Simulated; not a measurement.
# Ir(110) / 3 layers Ag(110) / Ir(110): resistance against film thickness

Aim: what a thin film of another metal adds to the resistance, first Ir(110) / 3 layers Ag(110) / Ir(110).

Method: plane-wave DFT, PBE, PAW files; ballistic transport by layer matching (Landauer), zero bias.

Most raw output is cut from this account.

### 1. The starting structure

The cell holds 15 atoms: 12 Ir and 3 Ag. Cell: a = 2.715 Å, b = 3.839 Å, c = 21.328 Å, α = 84.8°, β = 86.4°, γ = 90.0°. It derives from Ir and Ag. Regions: lead, 12 atoms (12 Ir); films, 3 atoms (3 Ag). The structure is stacked along c, and the current runs across the ab planes.

### 2. With 3 layers

The film is laid into the lead at the lead's in-plane lattice, and the cell closes on the lead's own image. The mesh across the current, 26×20, is finer than the density's, because channels open and close sharply across the zone. Energies from -1 to 1 eV in steps of 0.036 eV cover the slope of the Fermi function at 300 K, so the program can form a conductance.

The input, input.yaml:

```yaml
crystal:
  lattice:
    - [2.7148657757, 0.0, 0.0]
    - [0.0, 3.8394, 0.0]
    - [1.3574328878, 1.9197, 21.1983683496]
  atoms:
    - { symbol: Ir, position: [0.9839913046, 0.9839913046, 0.0320173908] }
    - { symbol: Ir, position: [0.4519739138, 0.4519739138, 0.0960521724] }
    - { symbol: Ir, position: [0.919956523, 0.919956523, 0.160086954] }
    - { symbol: Ir, position: [0.3879391322, 0.3879391322, 0.2241217356] }
    - { symbol: Ir, position: [0.8559217414, 0.8559217414, 0.2881565173] }
    - { symbol: Ir, position: [0.3239043506, 0.3239043506, 0.3521912989] }
    - { symbol: Ag, position: [0.7885971034, 0.7885971034, 0.4228057931] }
    - { symbol: Ag, position: [0.25, 0.25, 0.5] }
    - { symbol: Ag, position: [0.7114028966, 0.7114028966, 0.5771942069] }
    - { symbol: Ir, position: [0.1760956494, 0.1760956494, 0.6478087011] }
    - { symbol: Ir, position: [0.6440782586, 0.6440782586, 0.7118434827] }
    - { symbol: Ir, position: [0.1120608678, 0.1120608678, 0.7758782644] }
    - { symbol: Ir, position: [0.580043477, 0.580043477, 0.839913046] }
    - { symbol: Ir, position: [0.0480260862, 0.0480260862, 0.9039478276] }
    - { symbol: Ir, position: [0.5160086954, 0.5160086954, 0.9679826092] }
kpoints:
  mp_grid: { grid: [14, 10, 2] }
hamiltonian:
  xc: pbe
scf:
  occupations: { method: fermi_dirac, width: 0.1 }
output:
  transmission: { leads: [[0, 1]], kmesh: [26, 20], e_range: [-1.0, 1.0], de: 0.036 }
  write_potential: true
  write_density: true
  volumetric_format: npy
  elf: true
```

The run is started by

```console
$ dft run input.yaml --threads 4 --pin off --max-ram 8192MiB --backend cpu --events-out ev --progress --plain --runs-dir out
```

The job ended after 13 min (4 threads of Intel Xeon Platinum 8488C (Sapphire Rapids), shared host; peak memory 3.3 GiB).

This step gave:

```yaml
free_energy: -165993.9365 eV
energy_at_zero_smearing: -165993.7224 eV
fermi_energy: 23.74 eV
cell_area: 10.42 Å²
step_of_the_lead_s_potential: 55.3 meV
ballistic_conductance_of_the_lead: 2.04e15 S/m²
estimated_errors_of_the_lead_s_conductance: 0, 4.4, 0 % (band edges, k-mesh, distance from neutral)
lead_conductance_per_cell: 2.751 G₀
conductance_of_the_junction: 5.47e14 S/m²
junction_conductance_per_cell: 0.7363 G₀
estimated_errors_of_the_junction_s_conductance: 0.2, 0.7, 5.7, 22.6, 0 % (energy step, band edges, k-mesh, leads' steps, distance from neutral)
area_resistance_that_the_stack_adds_contact_term_taken_off_spin_by_spin: 1.338 fΩ m²
```

Per spin. The transmission, zone mean by energy, zero at the Fermi level:

| energy (eV) | transmission, zone mean |
| --- | --- |
| -1.000 | 0.653 |
| -0.928 | 0.655 |
| -0.856 | 0.643 |
| -0.784 | 0.663 |
| -0.712 | 0.653 |
| -0.676 | 0.658 |
| -0.604 | 0.670 |
| -0.532 | 0.689 |
| -0.460 | 0.688 |
| -0.388 | 0.674 |
| -0.316 | 0.685 |
| -0.244 | 0.718 |
| -0.172 | 0.713 |
| -0.100 | 0.733 |
| -0.028 | 0.742 |
| 0.008 | 0.736 |
| 0.080 | 0.734 |
| 0.152 | 0.714 |
| 0.224 | 0.755 |
| 0.296 | 0.760 |
| 0.332 | 0.775 |
| 0.368 | 0.752 |
| 0.440 | 0.771 |
| 0.512 | 0.775 |
| 0.584 | 0.767 |
| 0.656 | 0.761 |
| 0.692 | 0.765 |
| 0.764 | 0.775 |
| 0.836 | 0.787 |
| 0.908 | 0.798 |
| 0.944 | 0.819 |
| 0.980 | 0.811 |

Per spin. Table of open channels, zone mean, lead by energy, zero at the Fermi level:

energy (eV), open channels, zone mean, lead and a bar from the least value:
```
   -1.000       2.53 #
   -0.964       2.57 ###
   -0.892       2.58 ####
   -0.856       2.51 #
   -0.784       2.51 #
   -0.748       2.50 
   -0.676       2.49 
   -0.640       2.49 
   -0.568       2.52 #
   -0.532       2.55 ##
   -0.460       2.56 ###
   -0.424       2.56 ###
   -0.352       2.62 #####
   -0.316       2.63 #####
   -0.244       2.61 ####
   -0.208       2.64 ######
   -0.136       2.65 ######
   -0.100       2.72 #########
   -0.028       2.74 #########
    0.008       2.76 ##########
    0.080       2.78 ###########
    0.116       2.76 ##########
    0.188       2.79 ###########
    0.224       2.85 ##############
    0.296       2.98 ##################
    0.332       3.05 #####################
    0.404       3.08 ######################
    0.440       3.10 #######################
    0.512       3.10 #######################
    0.548       3.13 ########################
    0.620       3.28 ##############################
    0.656       3.28 ##############################
    0.728       3.29 ##############################
    0.764       3.22 ###########################
    0.836       3.11 #######################
    0.872       2.96 ##################
    0.944       2.71 ########
    0.980       2.51 #
```

Transmission over k1 and k2. At 0.0080 eV from the Fermi level.

Values, 12 rows by 16 columns, each cell a mean:
```
0.00 0.00 0.43 0.72 0.75 1.20 0.90 0.60 0.45 0.70 1.05 1.08 0.63 0.79 0.13 0.00
0.00 0.01 0.38 0.73 0.97 1.17 1.18 1.04 0.96 1.10 1.21 1.09 0.89 0.67 0.13 0.00
0.01 0.11 0.48 0.92 0.99 1.00 1.04 1.03 0.86 1.11 0.99 1.00 0.98 0.80 0.30 0.05
0.16 0.62 0.67 0.86 0.99 1.13 1.05 1.06 0.81 1.07 1.12 1.04 0.96 0.78 0.66 0.45
0.35 0.84 0.93 0.77 0.93 1.09 1.21 0.97 0.72 1.19 1.21 0.97 0.90 0.80 0.91 0.79
0.30 0.87 0.73 0.57 0.66 0.65 1.15 0.66 0.68 0.76 1.09 0.58 0.68 0.57 0.82 0.77
0.35 0.88 0.89 0.58 0.90 0.92 1.19 0.83 0.70 1.00 1.16 0.85 0.88 0.62 0.89 0.82
0.23 0.70 0.85 0.85 0.98 1.18 1.14 1.05 0.78 1.18 1.20 1.05 0.94 0.83 0.84 0.55
0.07 0.32 0.46 0.90 1.00 1.02 1.00 1.00 0.77 1.04 0.99 1.01 0.99 0.73 0.39 0.22
0.00 0.03 0.43 0.87 0.98 1.07 1.16 1.13 1.04 1.15 1.14 1.03 0.95 0.79 0.18 0.01
0.00 0.00 0.45 0.57 0.86 1.28 1.00 0.78 0.67 0.85 1.16 1.14 0.72 0.65 0.13 0.00
0.00 0.01 0.33 1.09 0.57 0.54 0.64 0.37 0.22 0.48 0.64 0.44 0.88 0.87 0.12 0.00
```
Columns: k1 (b1) from -0.5 to 0.462; rows upwards: k2 (b2) from -0.5 to 0.45.

Open channels over k1 and k2. At 0.0080 eV from the Fermi level.

Ten even steps from '_' (0.00) to '@' (6.00):
```
______******++++++++++++******++++++++++++******____
______--**++********++++++++++++++********++**--____
________**************++++++++++**************______
____....--****************++****************--....__
__........------------**++++++**------------........
****++....------------++++++++++------------....++**
******++..----------**++++**++++**----------..++****
@@******..----------++++******++++----------..******
@@@@%%****----------++++******++++----------****%%@@
@@@@@@******------++++++******++++++------******@@@@
@@@@%%****----------++++******++++----------****%%@@
@@******..----------++++******++++----------..******
******++..----------**++++**++++**----------..++****
****++....------------++++++++++------------....++**
__........------------**++++++**------------........
____....--****************++****************--....__
________**************++++++++++**************______
______--**++********++++++++++++++********++**--____
______******++++++++++++******++++++++++++******____
______********--------**********--------********____
```
Columns: k1 (b1) from -0.5 to 0.462; rows upwards: k2 (b2) from -0.5 to 0.45.

ELF in the cb plane at fractional x = 0.644, with atoms of Ag and Ir within 0.2 Å of it. It is the smooth field of the valence electrons, not physical close to the nuclei.

Values, 6 rows by 16 columns, each cell a mean:
```
0.29 0.26 0.29 0.46 0.27 0.45 0.52 0.23 0.43 0.39 0.17 0.29 0.39 0.25 0.33 0.34
0.30 0.31 0.31 0.30 0.30 0.36 0.42 0.24 0.45 0.46 0.16 0.41 0.66 0.24 0.50 0.54
0.29 0.47 0.41 0.30 0.32 0.31 0.31 0.27 0.25 0.24 0.17 0.29 0.48 0.23 0.47 0.57
0.29 0.51 0.47 0.28 0.51 0.32 0.26 0.33 0.24 0.16 0.18 0.17 0.20 0.29 0.31 0.34
0.30 0.32 0.32 0.30 0.33 0.30 0.28 0.31 0.24 0.16 0.20 0.16 0.22 0.34 0.25 0.23
0.29 0.27 0.29 0.33 0.29 0.32 0.33 0.28 0.22 0.19 0.18 0.17 0.20 0.32 0.26 0.23
```
Columns run along c (16.0 Å, from fractional 0.01 to 0.76 of the cell), rows up along b (3.8 Å). Atoms in or near the plane, at fractional coordinates: Ag at (0.58, 0.71), Ir at (0.71, 0.64).

Electrostatic potential energy in the cb plane at fractional x = 0.644, with atoms of Ag and Ir within 0.2 Å of it. With pseudopotentials it is smooth inside the atoms' cores, unlike the true potential.

Ten even steps from '0' (-29 eV) to '9' (26 eV), each cell a mean:
```
76689996324899730158997545799998666899998789
88889997545899720048996323589996323689962137
99988888878999852368997423589996212479830002
89874468999888887789998655799996322489820001
79840027998645799998899988999998655799951003
79840016998412689987679999999999988999986447
89863137998523689985568999998899999999999999
99987778999766899987679999998899999999999999
87889998888888888898889999999999999999999999
76689997546899864589999878999999999999999999
```
Columns run along c (16.0 Å, from fractional 0.01 to 0.76 of the cell; values clipped at the 3rd and 97th percentile), rows up along b (3.8 Å). Atoms in or near the plane, at fractional coordinates: Ag at (0.58, 0.71), Ir at (0.71, 0.64).

Valence density in the cb plane at fractional x = 0.644, with atoms of Ag and Ir within 0.2 Å of it. It is the smooth field of the valence electrons, not physical close to the nuclei.

Ten steps, logarithmic in the rise over the least value, from '0' (0 e/Å³) to '9' (17 e/Å³), each cell a mean:
```
33321123554211356642113676310002454211122322
22221113444211357652114788520014787521135653
21222222232211245542114788520015899731257875
21234432212222223322112465310014798631258886
32246753112344321122211122100002465411246775
31257764212565421123331100001100122111124543
21235653112455421124432000012210000111111221
22223332212333321123332000012210000112211011
22221122222222222222221100011110000112211001
33321113443211234432111232100000111111111111
```
Columns run along c (16.0 Å, from fractional 0.01 to 0.76 of the cell), rows up along b (3.8 Å). Atoms in or near the plane, at fractional coordinates: Ag at (0.58, 0.71), Ir at (0.71, 0.64).

The lead's potential steps by 55 meV from period to period, which the log calls too much for a lead. The program estimates the junction's conductance to 5.7 % from the k-mesh, 0 % from the leads' distance from neutral and 23 % from their steps; more lead layers would test the latter.

By hand: 1/G − 1/G_lead = 1/0.5473 − 1/2.045 = 1.34 fΩ m² with G in 10¹⁵ S/m².

### 3. With 5 layers, k-mesh 14×10×1, film layers 5

The stack now holds 5 film layers; the k-mesh follows the cell, and the energies span -0.27 to 0.27 eV.

System of this step: Ir(110) / 5 layers Ag(110) / Ir(110). The cell holds 17 atoms: 12 Ir and 5 Ag. Cell: a = 2.715 Å, b = 3.839 Å, c = 24.584 Å, α = 85.5°, β = 86.8°, γ = 90.0°. It derives from Ir and Ag. Regions: lead, 12 atoms (12 Ir); films, 5 atoms (5 Ag). The structure is stacked along c, and the current runs across the ab planes.

The input, input.yaml:

```yaml
crystal:
  lattice:
    - [2.7148657757, 0.0, 0.0]
    - [0.0, 3.8394, 0.0]
    - [1.3574328878, 1.9197, 24.4711508132]
  atoms:
    - { symbol: Ir, position: [0.9861323146, 0.9861323146, 0.0277353709] }
    - { symbol: Ir, position: [0.4583969437, 0.4583969437, 0.0832061127] }
    - { symbol: Ir, position: [0.9306615728, 0.9306615728, 0.1386768545] }
    - { symbol: Ir, position: [0.4029262019, 0.4029262019, 0.1941475962] }
    - { symbol: Ir, position: [0.875190831, 0.875190831, 0.249618338] }
    - { symbol: Ir, position: [0.3474554601, 0.3474554601, 0.3050890798] }
    - { symbol: Ag, position: [0.8168702197, 0.8168702197, 0.3662595605] }
    - { symbol: Ag, position: [0.2834351099, 0.2834351099, 0.4331297803] }
    - { symbol: Ag, position: [0.75, 0.75, 0.5] }
    - { symbol: Ag, position: [0.2165648901, 0.2165648901, 0.5668702197] }
    - { symbol: Ag, position: [0.6831297803, 0.6831297803, 0.6337404395] }
    - { symbol: Ir, position: [0.1525445399, 0.1525445399, 0.6949109202] }
    - { symbol: Ir, position: [0.624809169, 0.624809169, 0.750381662] }
    - { symbol: Ir, position: [0.0970737981, 0.0970737981, 0.8058524038] }
    - { symbol: Ir, position: [0.5693384272, 0.5693384272, 0.8613231455] }
    - { symbol: Ir, position: [0.0416030563, 0.0416030563, 0.9167938873] }
    - { symbol: Ir, position: [0.5138676854, 0.5138676854, 0.9722646291] }
kpoints:
  mp_grid: { grid: [14, 10, 1] }
hamiltonian:
  xc: pbe
scf:
  occupations: { method: fermi_dirac, width: 0.1 }
output:
  transmission:
    leads: [[0, 1]]
    kmesh: [26, 20]
    e_range: [-0.27, 0.27]
    de: 0.036
  write_potential: true
  write_density: true
  volumetric_format: npy
```

Elapsed: 6.1 min, on 4 threads; peak memory 2.6 GiB; 21 min of CPU time.

Numbers from this step:

- free energy: -181174.9496 eV
- energy at zero smearing: -181174.7360 eV
- Fermi energy: 22.89 eV
- step of the lead's potential: 54.1 meV
- estimated errors of the lead's conductance: 0, 4.4, 0.1 % (band edges, k-mesh, distance from neutral)
- lead conductance per cell: 2.748 G₀
- conductance of the junction: 5.27e14 S/m²
- junction conductance per cell: 0.7088 G₀
- estimated errors of the junction's conductance: 0.1, 0.1, 6.7, 22.6, 0.1 % (energy step, band edges, k-mesh, leads' steps, distance from neutral)
- area resistance that the stack adds (contact term taken off, spin by spin): 1.409 fΩ m²

Per spin. Transmission, zone mean against energy, zero at the Fermi level:

| energy (eV) | transmission, zone mean |
| --- | --- |
| -0.270 | 0.679 |
| -0.234 | 0.678 |
| -0.198 | 0.669 |
| -0.162 | 0.687 |
| -0.126 | 0.699 |
| -0.090 | 0.698 |
| -0.054 | 0.695 |
| -0.018 | 0.706 |
| 0.018 | 0.714 |
| 0.054 | 0.713 |
| 0.090 | 0.715 |
| 0.126 | 0.718 |
| 0.162 | 0.721 |
| 0.198 | 0.724 |
| 0.234 | 0.747 |
| 0.270 | 0.743 |

The conductance of the junction is 5.3e14 S/m², 3.7 % under the 5.5e14 S/m² of the last finished run, within the error estimates, leads' steps apart, of 5.7 and 6.7 %. The estimate from the leads' steps, 23 %, is larger still.

### 4. With 6 layers, k-mesh 14×10×1, film layers 6

The stack now holds 6 film layers; the k-mesh follows the cell, and the energies span -0.27 to 0.27 eV.

System of this step: Ir(110) / 6 layers Ag(110) / Ir(110). The cell holds 18 atoms: 12 Ir and 6 Ag. Cell: a = 2.715 Å, b = 3.839 Å, c = 26.108 Å, α = 90.0°, β = 90.0°, γ = 90.0°. It derives from Ir and Ag. Regions: lead, 12 atoms (12 Ir); films, 6 atoms (6 Ag). The structure is stacked along c, and the current runs across the ab planes.

input.yaml, the sections that differ from step 3:

```yaml
crystal:
  lattice:
    - [2.7148657757, 0.0, 0.0]
    - [0.0, 3.8394, 0.0]
    - [0.0, 0.0, 26.1075420451]
  atoms:
    - { symbol: Ir, position: [0.0, 0.0, 0.0259969492] }
    - { symbol: Ir, position: [0.5, 0.5, 0.0779908476] }
    - { symbol: Ir, position: [0.0, 0.0, 0.1299847459] }
    - { symbol: Ir, position: [0.5, 0.5, 0.1819786443] }
    - { symbol: Ir, position: [0.0, 0.0, 0.2339725427] }
    - { symbol: Ir, position: [0.5, 0.5, 0.285966441] }
    - { symbol: Ag, position: [0.0, 0.0, 0.3433028252] }
    - { symbol: Ag, position: [0.5, 0.5, 0.4059816951] }
    - { symbol: Ag, position: [0.0, 0.0, 0.468660565] }
    - { symbol: Ag, position: [0.5, 0.5, 0.531339435] }
    - { symbol: Ag, position: [0.0, 0.0, 0.5940183049] }
    - { symbol: Ag, position: [0.5, 0.5, 0.6566971748] }
    - { symbol: Ir, position: [0.0, 0.0, 0.714033559] }
    - { symbol: Ir, position: [0.5, 0.5, 0.7660274573] }
    - { symbol: Ir, position: [0.0, 0.0, 0.8180213557] }
    - { symbol: Ir, position: [0.5, 0.5, 0.8700152541] }
    - { symbol: Ir, position: [0.0, 0.0, 0.9220091524] }
    - { symbol: Ir, position: [0.5, 0.5, 0.9740030508] }
# kpoints, hamiltonian, scf, output: as in step 3
```

It took 3.4 min on 4 threads; peak memory 2.4 GiB; 12 min of CPU time.

Numbers from this step:

```
free energy                                                                : -188765.3852 eV
energy at zero smearing                                                    : -188765.1633 eV
Fermi energy                                                               : 22.58 eV
step of the lead's potential                                               : 53 meV
ballistic conductance of the lead                                          : 2.05e15 S/m²
estimated errors of the lead's conductance                                 : 0, 4.4, 0.3 % (band edges, k-mesh, distance from neutral)
lead conductance per cell                                                  : 2.759 G₀
conductance of the junction                                                : 5.35e14 S/m²
junction conductance per cell                                              : 0.7197 G₀
estimated errors of the junction's conductance                             : 0, 0.1, 6.5, 17.2, 0.4 % (energy step, band edges, k-mesh, leads' steps, distance from neutral)
area resistance that the stack adds (contact term taken off, spin by spin) : 1.382 fΩ m²
```

Per spin. The transmission, zone mean by energy, zero at the Fermi level:

| energy (eV) | transmission, zone mean |
| --- | --- |
| -0.270 | 0.674 |
| -0.234 | 0.674 |
| -0.198 | 0.681 |
| -0.162 | 0.692 |
| -0.126 | 0.693 |
| -0.090 | 0.694 |
| -0.054 | 0.698 |
| -0.018 | 0.724 |
| 0.018 | 0.727 |
| 0.054 | 0.729 |
| 0.090 | 0.720 |
| 0.126 | 0.712 |
| 0.162 | 0.713 |
| 0.198 | 0.735 |
| 0.234 | 0.740 |
| 0.270 | 0.745 |

The conductance of the junction is 5.3e14 S/m², 1.5 % over the 5.3e14 S/m² of the last finished run, within the error estimates, leads' steps apart, of 6.7 and 6.5 %. The estimate from the leads' steps, 17 %, is larger still.

(Part 1 of 2 ends here.)

[Logs are printed without paths, hosts, clocks, repeated set-up lines and the standing remarks that a program may print on its own settings, such as how far it seeks lower states.]

[Hosts, paths, dates, database ids (printed as entryN), source tags and the programs' standing remarks are cut or masked in the printed files.]
